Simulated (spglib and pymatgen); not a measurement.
Eu₂Si₅Pt₃ structure problem

This cell was written in a non-standard basis with a shifted origin.

```xyz
20
Lattice="-5.0904 -5.9037 3.0442 5.0904 5.9037 3.0442 -5.0904 5.9037 3.0442" Properties=species:S:1:pos:R:3 pbc="T T T"
Eu     1.5939     5.4686     4.1008
Eu    -3.1577    -3.2840     4.1008
Eu    -3.4965     2.6197     4.1008
Eu    -3.1577     5.4686     7.1449
Pt    -0.7819     1.0923     5.6229
Pt    -4.7285     2.6941     7.1449
Pt    -1.9256     5.3942     4.1008
Pt    -4.7285    -0.5095     4.1008
Pt    -1.9256     8.5979     7.1449
Pt    -0.7819     1.0923     2.5787
Si    -2.2996     2.4109     7.1449
Si    -4.3545     5.6775     4.1008
Si    -5.8722     1.0923     5.6229
Si    -0.7819     6.9960     5.6229
Si    -0.7819     3.8064     5.6229
Si    -0.7819    10.1857     5.6229
Si    -0.7819     3.8064     2.5787
Si    -5.8722     4.2820     5.6229
Si    -2.2996    -0.2262     4.1008
Si     0.7359     2.4109     4.1008
```

**Question.** Determine the space group and list the independent atoms.

**Answer.** Orthorhombic, point group mmm, Pearson symbol oI40; the primitive cell holds 20 atoms. Sites, in one of the equivalent choices of origin:

Space group Ibam (No. 72); a = 10.181 Å, b = 11.807 Å, c = 6.088 Å, α = β = γ = 90.00°

```tsv
atom	site	symmetry	x	y	z
Eu	8j	..m	0.2666	0.3706	0.0000
Si	4a	222	0.0000	0.0000	0.2500
Si	8g	.2.	0.0000	0.2701	0.2500
Si	8j	..m	0.3509	0.1117	0.0000
Pt	4b	222	0.0000	0.5000	0.2500
Pt	8j	..m	0.1123	0.1357	0.0000
```

Structure: Materials Project mp-1105156, relaxed with DFT. By spglib and pymatgen, symprec 0.01 Å.
